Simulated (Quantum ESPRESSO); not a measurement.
Sr₂MgH₆, space group P-3m1 (No. 164):

```xyz
9
Lattice="5.4207 0.0000 0.0000 -2.7103 4.6945 0.0000 0.0000 0.0000 4.2722" Properties=species:S:1:pos:R:3 pbc="T T T"
Sr     2.7103     1.5648     1.1240
Sr     0.0000     3.1296     3.1482
Mg     0.0000     0.0000     0.0000
H      2.7103     3.0233     3.2646
H      0.0000     1.6712     1.0076
H      1.4473     0.8356     3.2646
H      1.2631     3.8589     1.0076
H      3.9734     0.8356     3.2646
H     -1.2631     3.8589     1.0076
```
The cell was made here from a computed Materials Project entry: strained by +2 % along the unique axis and by -1 % across it, atoms relaxed (PBE without dispersion, pw.x of a modified build of Quantum ESPRESSO, symmetry kept). The parent is Sr2MgH6 in P-3m1; whether this form has been observed was not checked. Stability against distortions was not tested.

```json
[
 {"site": "Sr", "Wyckoff letter": "d", "site symmetry": "3m"},
 {"site": "Mg", "Wyckoff letter": "a", "site symmetry": "-3m"},
 {"site": "H", "Wyckoff letter": "i", "site symmetry": "m"}
]
```

Cores are frozen. Against all-electron runs on small test molecules, this scheme's |Vzz| missed by −3 to +1 % on H. Sr, Mg had no test against all-electron runs.

Q: Where does symmetry force the field gradient to vanish or to be axial, and what does a PBE PAW density (pw.x of Quantum ESPRESSO, JTH datasets) with the all-electron reconstruction of Petrilli and co-workers give?

A: 
```csv
site,by symmetry,Vzz (a.u.),η_Q
Sr,"axial, η = 0 (an axis of order 3 or more)",-0.254,0.00
Mg,"axial, η = 0 (an axis of order 3 or more)",0.092,0.00
H,η is free,0.030,0.16
```
